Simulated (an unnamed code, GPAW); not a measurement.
# Geometry or basis: what sets the conductance of methylbenzenedithiol between two Al chains, part 2 of 4

Aim: the conductance of methylbenzenedithiol between two Al chains after relaxation, and whether geometry, basis or functional moves it most.

GPAW 26.7.0 and the unnamed code; unnamed-code plane waves; relaxation of the junction with the lead ends held (the session's first sound run).

So far. Step 2 (Relaxing the atoms): The relaxation lowered the energy of the cell by 1.81 eV.

### Step 3. Plane waves, PBE

A plane-wave run comes first: its basis does not favour the atoms, so it serves as the reference for the orbital bases.

This step: unnamed-code plane waves; Landauer transmission by layers, zero bias (unnamed code).

Input file input.yaml:

```yaml
crystal:
  lattice:
    - [16.3662195091, 0.0, 0.0]
    - [0.0, 11.1887076574, 0.0]
    - [0.0, 0.0, 39.0711640444]
  atoms:
    - { symbol: Al, position: [0.5, 0.5, 0.0307131878] }
    - { symbol: Al, position: [0.5, 0.5, 0.0921395635] }
    - { symbol: Al, position: [0.5, 0.5, 0.1535659391] }
    - { symbol: Al, position: [0.5, 0.5, 0.2149923148] }
    - { symbol: Al, position: [0.5, 0.5, 0.2764186905] }
    - { symbol: Al, position: [0.5693599284, 0.6034998261, 0.3269099338] }
    - { symbol: Al, position: [0.5258668856, 0.5491668733, 0.3893106745] }
    - { symbol: S, position: [0.576461107, 0.6531999279, 0.4335875126] }
    - { symbol: C, position: [0.5277853193, 0.5972308839, 0.4711362812] }
    - { symbol: H, position: [0.4061118383, 0.577678208, 0.449878181] }
    - { symbol: H, position: [0.639210566, 0.6102156109, 0.5001946009] }
    - { symbol: C, position: [0.4445000521, 0.5680612744, 0.472540736] }
    - { symbol: C, position: [0.5744457701, 0.5873476878, 0.5010877693] }
    - { symbol: C, position: [0.4100393661, 0.5287667501, 0.5030492144] }
    - { symbol: C, position: [0.5406385775, 0.5494393794, 0.5321839528] }
    - { symbol: H, position: [0.6569453012, 0.5661842848, 0.5579932052] }
    - { symbol: H, position: [0.3453067676, 0.5060016487, 0.5039192661] }
    - { symbol: C, position: [0.4569176533, 0.5191971958, 0.5330575527] }
    - { symbol: C, position: [0.5932924695, 0.54210864, 0.5634654245] }
    - { symbol: H, position: [0.593261243, 0.4510932852, 0.5744118067] }
    - { symbol: H, position: [0.5716505677, 0.6039585534, 0.5836518157] }
    - { symbol: S, position: [0.4039697734, 0.4650044561, 0.5696446413] }
    - { symbol: Al, position: [0.4664346178, 0.4819302578, 0.620380579] }
    - { symbol: Al, position: [0.4128837661, 0.3990830718, 0.6781533325] }
    - { symbol: Al, position: [0.5, 0.5, 0.7235813095] }
    - { symbol: Al, position: [0.5, 0.5, 0.7850076852] }
    - { symbol: Al, position: [0.5, 0.5, 0.8464340609] }
    - { symbol: Al, position: [0.5, 0.5, 0.9078604365] }
    - { symbol: Al, position: [0.5, 0.5, 0.9692868122] }
kpoints:
  mp_grid: { grid: [1, 1, 2] }
hamiltonian:
  xc: pbe
scf:
  occupations: { method: fermi_dirac, width: 0.1 }
output:
  transmission:
    leads: [[0, 1]]
    e_range: [-2, 2]
    de: 0.025
    kmesh: [1, 1]
    reduced_basis: true
  write_potential: true
  write_density: true
  volumetric_format: npy
```

Launch:

```console
$ dft run input.yaml --threads 4 --pin off --max-ram 8192MiB --backend cpu --events-out ev --progress --plain --runs-dir out
```

Numbers of over 12 decimals in the logs are rounded to 6 here.

The log of the run:

```text
Engine: dft, aarch64-unknown-linux-gnu
Pseudopotentials: kind: paw
Pseudopotential: Al, paw, valence charge 3, recommended cutoff 420 eV (normal), Al.paw
Pseudopotential: S, paw, valence charge 6, recommended cutoff 420 eV (normal), S.paw
Pseudopotential: C, paw, valence charge 4, recommended cutoff 420 eV (normal), C.paw
Pseudopotential: H, paw, valence charge 1, recommended cutoff 420 eV (normal), H.paw
Functional definition: PBE
  parameter kappa = 0.804
  parameter beta = 0.066725
  exchange = pbe_x(kappa = kappa, mu = beta*pi^2/3)
  correlation = pbe_c(beta = beta)
Error: memory limit exceeded: the `transmission` phase of `transmission` needs 8.44 GiB against the run's memory maximum of 8.00 GiB; largest carriers: transmission 7.44 GiB, source scf tables 0.63 GiB, unmodelled-tail allowance 0.36 GiB, source scf state 0.02 GiB; the layers of output.transmission grow with the square of the cell's cross-section: a lower cutoff or a narrower output.transmission.e_range takes less, and so, most of all in a narrow cell, does a wider de; where no e_range is typed, a fill by count is planned with a gap of 40 thermal energies
with nothing else changed it takes a maximum of at least 8.44 GiB, with nothing to spare, and 9.29 GiB leaves up to a tenth: --max-ram 9.29GiB where that set the maximum, else more of the term that did, and with no share typed, where 9.29 GiB is over 0.88 of the host's memory or its container's limit, a share of 0.88 or more that holds the maximum too (--max-ram-frac F), where one does; The budget is ten elevenths of [...]
`transmission` follows the SCF: where the deck gives it k-points, a mesh or a band count of its own, those are what to reduce (not on a resume, whose deck is fixed)
```

Wall time 1.1 s (4 threads of Arm Neoverse V1, shared host); peak memory 0.5 GiB.

The run ended with an error.

The program's message: “Error: memory limit exceeded: the `transmission` phase of `transmission` needs 8.44 GiB against the run's memory maximum of 8.00 GiB; largest carriers: transmission 7.44 GiB, source scf tables 0.63 Gi …”

### Step 4. Double-zeta polarised basis

Localised orbitals split the wire into layers that couple to their neighbours alone, which is what the Green's function method needs; double zeta with polarisation is the usual level for numbers.

This step: GPAW LCAO, PAW setups; Landauer transmission from Green's functions with principal layers (ASE), zero bias (GPAW 26.7.0).

Input file run.py:

```python
import json
import numpy as np
from ase import Atoms
from ase.transport.calculators import TransportCalculator
from gpaw import GPAW, FermiDirac
from gpaw.lcao.tools import get_lcao_hamiltonian
from scipy.linalg import eigh

# The junction with lead layers at both ends, along the third cell vector
device = Atoms(
    ['Al', 'Al', 'Al', 'Al', 'Al', 'Al', 'Al', 'S', 'C', 'H', 'H', 'C', 'C', 'C', 'C', 'H', 'H', 'C', 'C', 'H', 'H', 'S', 'Al', 'Al', 'Al', 'Al', 'Al', 'Al', 'Al'],
    positions=[
        [8.18311, 5.59435, 1.20000],
        [8.18311, 5.59435, 3.60000],
        [8.18311, 5.59435, 6.00000],
        [8.18311, 5.59435, 8.40000],
        [8.18311, 5.59435, 10.80000],
        [9.31827, 6.75238, 12.77275],
        [8.60645, 6.14447, 15.21082],
        [9.43449, 7.30846, 16.94077],
        [8.63785, 6.68224, 18.40784],
        [6.64652, 6.46347, 17.57726],
        [10.46146, 6.82752, 19.54319],
        [7.27479, 6.35587, 18.46272],
        [9.40151, 6.57166, 19.57808],
        [6.71079, 5.91622, 19.65472],
        [8.84821, 6.14752, 20.79305],
        [10.75171, 6.33487, 21.80144],
        [5.65137, 5.66150, 19.68871],
        [7.47801, 5.80915, 20.82718],
        [9.70995, 6.06550, 22.01525],
        [9.70944, 5.04715, 22.44294],
        [9.35576, 6.75752, 22.80396],
        [6.61146, 5.20280, 22.25668],
        [7.63377, 5.39218, 24.23899],
        [6.75735, 4.46522, 26.49624],
        [8.18311, 5.59435, 28.27116],
        [8.18311, 5.59435, 30.67116],
        [8.18311, 5.59435, 33.07116],
        [8.18311, 5.59435, 35.47116],
        [8.18311, 5.59435, 37.87116]],
    cell=[[16.36622, 0.0, 0.0], [0.0, 11.18871, 0.0], [0.0, 0.0, 39.07116]],
    pbc=True)

# One principal layer of the lead: the first 4 atoms of the device
lead = Atoms(
    ['Al', 'Al', 'Al', 'Al'],
    positions=[
        [8.18311, 5.59435, 1.20000],
        [8.18311, 5.59435, 3.60000],
        [8.18311, 5.59435, 6.00000],
        [8.18311, 5.59435, 8.40000]],
    cell=[[16.36622, 0.0, 0.0], [0.0, 11.18871, 0.0], [0.0, 0.0, 9.6]],
    pbc=True)

settings = dict(mode='lcao', basis='dzp', xc='PBE', h=0.2,
                occupations=FermiDirac(0.1), maxiter=250,
                mixer=dict(beta=0.1, nmaxold=8, weight=100.0),
                convergence=dict(density=0.0001))
energies = np.arange(-2, 2 + 1e-9, 0.025)
eta = 0.0001
n1, n2 = 1, 1
# k and -k transmit alike, so half of the mesh across the current serves
mesh = [(i, j) for i in range(n1) for j in range(n2) if (i, j) <= (-i % n1, -j % n2)]
weights = np.array([1 if (i, j) == (-i % n1, -j % n2) else 2 for i, j in mesh]) / (n1 * n2)


def ground_state(atoms, size, txt):
    atoms.calc = GPAW(kpts={'size': size, 'gamma': True}, symmetry={'tolerance': 1e-3}, txt=txt, **settings)
    atoms.get_potential_energy()
    return atoms.calc.get_fermi_level()


def blocks(atoms, fermi, points, nz, cells):
    """H - E_F S and S between cell 0 and the cells above it, at each point across the current."""
    kz = np.arange(nz) / nz
    calc = atoms.calc.fixed_density(kpts=[(*k, z) for k in points for z in kz], symmetry='off', txt=None)
    H, S = get_lcao_hamiltonian(calc)
    H = (H - fermi * S).reshape(len(H), len(points), nz, *S.shape[1:])
    S = S.reshape(H.shape[1:])
    phases = [np.exp(-2j * np.pi * kz * R) / nz for R in cells]
    return [(np.einsum('skzij,z->ksij', H, p), np.einsum('kzij,z->kij', S, p)) for p in phases]


def pair(a, b):
    return np.block([[a, b], [b.T.conj(), a]])


def count_channels(h, s, cells, nk=240):
    """Half the number of times that the lead's bands cross each energy, unfolded to its shortest repeat."""
    b = len(h) // cells
    bands = []
    for k in (np.arange(nk + 1) + 0.5) / nk:
        hk, sk = h[:b, :b].copy(), s[:b, :b].copy()
        for R in range(1, cells):
            phase, block = np.exp(2j * np.pi * k * R), slice(R * b, (R + 1) * b)
            hk += h[:b, block] * phase + (h[:b, block] * phase).T.conj()
            sk += s[:b, block] * phase + (s[:b, block] * phase).T.conj()
        w, u = eigh(sk)
        x = u[:, w > 1e-5] / w[w > 1e-5]**0.5  # drop near-dependent combinations
        bands.append(np.r_[eigh(x.T.conj() @ hk @ x, eigvals_only=True), [1e9] * (w <= 1e-5).sum()])
    below = np.array(bands)[:, :, None] < energies
    return (below[1:] != below[:-1]).sum((0, 1)) / 2


fermi_lead = ground_state(lead, (1, 1, 12), 'lead.txt')
fermi_device = ground_state(device, (1, 1, 2), 'device.txt')
T, channels, eigen, tail, misfit, shifts = [], [], [], 0.0, 0.0, []
for first in range(0, len(mesh), 132):
    points = [(i / n1, j / n2) for i, j in mesh[first:first + 132]]
    (H0k, S0k), (H1k, S1k), (H2k, _) = blocks(lead, fermi_lead, points, 5, range(3))
    [(Hk, Sk)] = blocks(device, fermi_device, points, 2, [0])
    tail = max(tail, abs(H2k).max())
    for H0, S0, H1, S1, H, S in zip(H0k, S0k, H1k, S1k, Hk, Sk):
        n = len(S0)
        # Shift the lead onto the potential of the device's first layer
        shift = ((H[:, 0, 0] - H0[:, 0, 0]) / S0[0, 0]).real.mean()
        shifts.append(shift)
        misfit = max(misfit, abs(H[:, :n, :n] - H0 - shift * S0).max())
        Tk, Ck, Ek = [], [], []
        for s in range(len(H)):
            t = s % len(H0)  # a lead without moments serves both spins
            h1, s1 = pair(H0[t] + shift * S0, H1[t] + shift * S1), pair(S0, S1)
            leads = dict(h1=h1, s1=s1, energies=energies, eta=eta, eta1=eta, eta2=eta)
            calc = TransportCalculator(h=H[s], s=S, eigenchannels=3, **leads)
            Tk.append(calc.get_transmission())
            Ek.append(np.sort(calc.eigenchannels_ne, axis=0)[::-1])
            Ck.append(count_channels(h1, s1, 8))
        T.append(Tk)
        channels.append(Ck)
        eigen.append(Ek)
T, channels = np.array(T), np.array(channels)
mean, open_channels = np.einsum('kse,k->se', T, weights), np.einsum('kse,k->se', channels, weights)

print(f'basis functions: device {len(S)}, principal layer {n}')
print(f'Fermi level: lead {fermi_lead:.4f} eV, device {fermi_device:.4f} eV; lead shifted by {np.mean(shifts):.4f} eV')
print(f'largest coupling past the next layer {tail:.2e} eV, largest misfit of the first layer {misfit:.3f} eV')
print('  E-E_F (eV)   ' + 'T (one spin)  channels')
for e, t, c in zip(energies, mean.T, open_channels.T):
    print(f'{e:10.3f}  ', *[f'{x:11.4e}' for x in t], *[f'{x:9.4f}' for x in c])

kT = 8.617333e-5 * 300
fine = np.linspace(energies[0], energies[-1], 4001)
both = np.exp(np.interp(fine, energies, np.log(np.maximum(mean.sum(0) * 2 / len(mean), 1e-30))))
fermi = lambda mu: 1 / (1 + np.exp(np.clip((fine - mu) / kT, -200, 200)))
slope = fermi(0) * (1 - fermi(0)) / kT
G = np.trapezoid(both * slope, fine) / 2
seebeck = -np.trapezoid(both * slope * fine, fine) / (2 * G * 300) * 1e6
print(f'conductance at 300 K: {G:.5g} G0 a cell; thermopower {seebeck:.4g} uV/K')
bias = [0.1, 0.2, 0.5, 1.0, 1.5, 2.0]
current = [38.74 * np.trapezoid(both * (fermi(V / 2) - fermi(-V / 2)), fine) for V in bias]
for V, I in zip(bias, current):
    print(f'current from the zero-bias T(E) at {V} V: {I:.5g} uA')
zero = abs(energies).argmin()
json.dump(dict(energies=energies.tolist(), T=mean.tolist(), channels=open_channels.tolist(), G=G, seebeck=seebeck,
               bias=bias, current=current, tail=tail, misfit=misfit, shift=np.mean(shifts), n_device=len(S), n_lead=n,
               fermi=[fermi_lead, fermi_device], energy=device.get_potential_energy(),
               moments=device.get_magnetic_moments().tolist(), mesh=mesh, weights=weights.tolist(),
               T_k=T[:, :, zero].tolist(), eigen=np.array(eigen[0]).tolist()), open('result.json', 'w'))
```

Launch:

```console
$ OMP_NUM_THREADS=1 OPENBLAS_NUM_THREADS=1 python run.py
```

The log of the run:

```text
basis functions: device 329, principal layer 52
Fermi level: lead -3.7147 eV, device -3.4723 eV; lead shifted by 0.0202 eV
largest coupling past the next layer 1.62e-15 eV, largest misfit of the first layer 0.065 eV
  E-E_F (eV)   T (one spin)  channels
    -2.000    4.9407e-03    1.0000
    -1.975    5.9720e-03    1.0000
    -1.950    7.3662e-03    1.0000
    -1.925    9.2729e-03    1.0000
    -1.900    1.1916e-02    1.0000
    -1.875    1.5632e-02    1.0000
    -1.850    2.0934e-02    1.0000
    -1.825    2.8594e-02    1.0000
    -1.800    3.9773e-02    1.0000
    -1.775    5.6153e-02    1.0000
    -1.750    8.0021e-02    1.0000
    -1.725    1.1412e-01    1.0000
    -1.700    1.6098e-01    1.0000
    -1.675    2.2152e-01    1.0000
    -1.650    2.9313e-01    1.0000
    -1.625    3.6825e-01    1.0000
[...]
1.825    6.2738e-02    3.0000
     1.850    6.7011e-02    3.0000
     1.875    7.1900e-02    3.0000
     1.900    7.7474e-02    3.0000
     1.925    8.3816e-02    3.0000
     1.950    9.1021e-02    3.0000
     1.975    9.9196e-02    3.0000
     2.000    1.0846e-01    3.0000
conductance at 300 K: 0.012667 G0 a cell; thermopower -9.585 uV/K
current from the zero-bias T(E) at 0.1 V: 0.097613 uA
current from the zero-bias T(E) at 0.2 V: 0.19214 uA
current from the zero-bias T(E) at 0.5 V: 0.43884 uA
current from the zero-bias T(E) at 1.0 V: 0.78962 uA
current from the zero-bias T(E) at 1.5 V: 1.1913 uA
current from the zero-bias T(E) at 2.0 V: 1.6536 uA
```

Numbers from this step:

```
conductance                                             : 0.01267 G₀
thermopower                                             : -9.585 μV/K
largest coupling past the next principal layer          : 1.62e-15 eV
largest misfit of the first principal layer             : 0.06459 eV
shift that aligns the lead                              : 0.02017 eV
basis functions of the junction                         : 329
basis functions of a principal layer                    : 52
transmission at the Fermi level (one spin)              : 0.01286
open channels of the lead at the Fermi level (one spin) : 2
```

One spin. Transmission, zone mean against energy, zero at the Fermi level:

energy (eV), transmission, zone mean and a bar:
```
   -2.000      0.005 
   -1.800      0.040 ##
   -1.600      0.434 ####################
   -1.550      0.478 ######################
   -1.400      0.275 #############
   -1.325      0.638 ##############################
   -1.200      0.000 
   -1.000      0.000 
   -0.800      0.000 
   -0.600      0.000 
   -0.400      0.000 
   -0.200      0.006 
    0.000      0.013 #
    0.200      0.015 #
    0.400      0.018 #
    0.600      0.021 #
    0.800      0.023 #
    1.000      0.026 #
    1.200      0.033 ##
    1.400      0.044 ##
    1.600      0.045 ##
    1.800      0.059 ###
    2.000      0.108 #####
```

Crossings of the lead's bands, unfolded to its shortest repeat. Table of open channels, zone mean by energy, zero at the Fermi level:

| energy (eV) | open channels, zone mean |
| --- | --- |
| -2.000 | 1 |
| -1.900 | 1 |
| -1.800 | 1 |
| -1.700 | 1 |
| -1.600 | 1 |
| -1.500 | 1 |
| -1.400 | 1 |
| -1.300 | 1 |
| -1.200 | 0 |
| -1.100 | 0 |
| -1.000 | 0 |
| -0.900 | 0 |
| -0.800 | 0 |
| -0.700 | 0 |
| -0.600 | 0 |
| -0.500 | 0 |
| -0.400 | 0 |
| -0.300 | 2 |
| -0.200 | 2 |
| -0.100 | 2 |
| 0.000 | 2 |
| 0.100 | 2 |
| 0.200 | 2 |
| 0.300 | 2 |
| 0.400 | 2 |
| 0.500 | 2 |
| 0.600 | 2 |
| 0.700 | 2 |
| 0.800 | 2 |
| 0.900 | 2 |
| 1.000 | 3 |
| 1.100 | 3 |
| 1.200 | 3 |
| 1.300 | 3 |
| 1.400 | 3 |
| 1.500 | 3 |
| 1.600 | 3 |
| 1.700 | 3 |
| 1.800 | 3 |
| 1.900 | 3 |
| 2.000 | 3 |

Not self-consistent under bias; the bias window is split evenly. Table of current through one cell, from the zero-bias transmission by bias:

| bias (V) | current through one cell, from the zero-bias transmission (μA) |
| --- | --- |
| 0.100 | 0.0976 |
| 0.200 | 0.192 |
| 0.500 | 0.439 |
| 1.000 | 0.790 |
| 1.500 | 1.19 |
| 2.000 | 1.65 |

Transmission of the three most open eigenchannels against energy, zero at the Fermi level:

| energy (eV) | channel 1 | channel 2 | channel 3 |
| --- | --- | --- | --- |
| -2.000 | 0.00494 | 0 | 0 |
| -1.900 | 0.0119 | 0 | 0 |
| -1.800 | 0.0398 | 0 | 0 |
| -1.700 | 0.161 | 0 | 0 |
| -1.600 | 0.434 | 0 | 0 |
| -1.500 | 0.392 | 0 | 0 |
| -1.400 | 0.275 | 0 | 0 |
| -1.300 | 0.0839 | 0 | 0 |
| -1.200 | 3.5e-10 | 0 | 0 |
| -1.100 | 1.6e-11 | 0 | 0 |
| -1.000 | 3.4e-12 | 0 | 0 |
| -0.900 | 2.1e-12 | 0 | 0 |
| -0.800 | 1.7e-11 | 0 | 0 |
| -0.700 | 3.9e-12 | 0 | 0 |
| -0.600 | 0 | 0 | 0 |
| -0.500 | 0 | 0 | 0 |
| -0.400 | 3.7e-11 | 1.4e-12 | 0 |
| -0.300 | 0.00192 | 3.3e-5 | 0 |
| -0.200 | 0.00552 | 8.6e-5 | 0 |
| -0.100 | 0.0101 | 1.7e-4 | 0 |
| 0.000 | 0.0126 | 2.8e-4 | 0 |
| 0.100 | 0.0133 | 3.8e-4 | 0 |
| 0.200 | 0.0141 | 4.5e-4 | 0 |
| 0.300 | 0.0153 | 5.0e-4 | 0 |
| 0.400 | 0.0170 | 5.5e-4 | 0 |
| 0.500 | 0.0186 | 6.0e-4 | 0 |
| 0.600 | 0.0199 | 6.5e-4 | 0 |
| 0.700 | 0.0209 | 7.0e-4 | 0 |
| 0.800 | 0.0219 | 7.6e-4 | 0 |
| 0.900 | 0.0231 | 8.4e-4 | 9.0e-12 |
| 1.000 | 0.0246 | 0.00162 | 3.0e-5 |
| 1.100 | 0.0264 | 0.00264 | 6.6e-5 |
| 1.200 | 0.0293 | 0.00399 | 9.7e-5 |
| 1.300 | 0.0334 | 0.00563 | 1.3e-4 |
| 1.400 | 0.0373 | 0.00688 | 1.5e-4 |
| 1.500 | 0.0383 | 0.00661 | 1.7e-4 |
| 1.600 | 0.0397 | 0.00495 | 1.7e-4 |
| 1.700 | 0.0453 | 0.00340 | 1.4e-4 |
| 1.800 | 0.0564 | 0.00252 | 9.4e-5 |
| 1.900 | 0.0753 | 0.00210 | 5.3e-5 |
| 2.000 | 0.106 | 0.00195 | 2.3e-5 |

Couplings past the next layer reach 1.6e-15 eV, small enough to drop; the matrix elements of the cell's first layer differ from the bulk lead's by up to 0.065 eV. That layer keeps its own values in the calculation, and only beyond it is the lead taken as perfect. The Fermi levels of lead and junction count from different zeros of potential, one for each periodic cell; with both set to zero, the small remaining shift is what aligns them. By hand: G = 0.01267 × 77.48 μS = 0.981 μS, a resistance of 1019 kΩ; at 0.1 V a linear junction would pass 0.0981 μA, and the integral over the bias window gives 0.0976 μA. Mott's formula, S = -(π²/3)(k_B²T/e) d ln T/dE, has the prefactor 7.33 μV/K·eV at 300 K; T = 0.01246 at -0.025 eV and 0.01316 at 0.025 eV give a slope of 1.09 per eV and S = -8.00 μV/K, beside -9.58 μV/K from the thermal integral, which interpolates the same grid.

(Part 2 of 4 ends here.)

[Logs are printed without paths, hosts, clocks, repeated set-up lines and the standing remarks that a program may print on its own settings, such as how far it seeks lower states.]

[Hosts, paths, dates, database ids (printed as entryN), source tags and the programs' standing remarks are cut or masked in the printed files.]
